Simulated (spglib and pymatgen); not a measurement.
```cif
data_O6Pr3Rb3
_chemical_formula_sum 'Rb3 Pr3 O6'
_space_group_name_H-M_alt 'R-3m :H'
_space_group_IT_number 166
_space_group_name_Hall '-R 3 2"'
_cell_length_a 3.68015
_cell_length_b 3.68015
_cell_length_c 19.69781
_cell_angle_alpha 90.000
_cell_angle_beta 90.000
_cell_angle_gamma 120.000
loop_
_atom_site_label
_atom_site_type_symbol
_atom_site_symmetry_multiplicity
_atom_site_Wyckoff_symbol
_atom_site_fract_x
_atom_site_fract_y
_atom_site_fract_z
_atom_site_occupancy
Rb1 Rb 3 a 0.00000 0.00000 0.00000 1
Pr1 Pr 3 b 0.00000 0.00000 0.50000 1
O1 O 6 c 0.00000 0.00000 0.22785 1
```

### Question
Describe the stacking of atomic layers parallel to (110) and the surface mesh of an ideal cut.

### Answer
Surface mesh 6.374 Å × 6.901 Å, angle 107.9°, area 41.85 Å². The stacking repeats (up to a lateral shift) every 1.840 Å. Layers (atoms within 0.1 Å grouped), per mesh:

```csv
layer,height (Å),atoms,formal charge,gap to next (Å)
1,0.00,Pr O2 Rb,0,1.84
```

With formal charges Rb +1, Pr +3, O -2: every layer is neutral, Tasker type I (non-polar).

Coordinates from mp-1101401 of the Materials Project (computed, not measured). Worked out with spglib and pymatgen to 0.01 Å.
